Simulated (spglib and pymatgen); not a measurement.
## InAg(PSe$_{3}$)$_{2}$ in P-31c

Space group P-31c (No. 163); a = b = 6.5887 Å, c = 14.5109 Å, α = β = 90.00°, γ = 120.00°

```tsv
atom	site	symmetry	x	y	z
In	2a	3.2	0.0000	0.0000	0.2500
Ag	2d	3.2	0.6667	0.3333	0.2500
P	4f	3..	0.3333	0.6667	0.1713
Se	12i	1	0.0181	0.3387	0.3731
```

Question: Generate every atomic position in the conventional cell.

Answer: 20 atoms, in fractional coordinates:

```tsv
atom	x	y	z
In	0.0000	0.0000	0.2500
In	0.0000	0.0000	0.7500
Ag	0.3333	0.6667	0.7500
Ag	0.6667	0.3333	0.2500
P	0.3333	0.6667	0.1713
P	0.3333	0.6667	0.3287
P	0.6667	0.3333	0.6713
P	0.6667	0.3333	0.8287
Se	0.0181	0.3387	0.3731
Se	0.0181	0.6794	0.1269
Se	0.3206	0.3387	0.1269
Se	0.3206	0.9819	0.3731
Se	0.3387	0.0181	0.8731
Se	0.3387	0.3206	0.6269
Se	0.6613	0.6794	0.3731
Se	0.6613	0.9819	0.1269
Se	0.6794	0.0181	0.6269
Se	0.6794	0.6613	0.8731
Se	0.9819	0.3206	0.8731
Se	0.9819	0.6613	0.6269
```

The structure is the DFT-relaxed one (GGA, GGA+U or r2SCAN) of Materials Project entry mp-20902. Worked out with spglib and pymatgen to 0.01 Å.
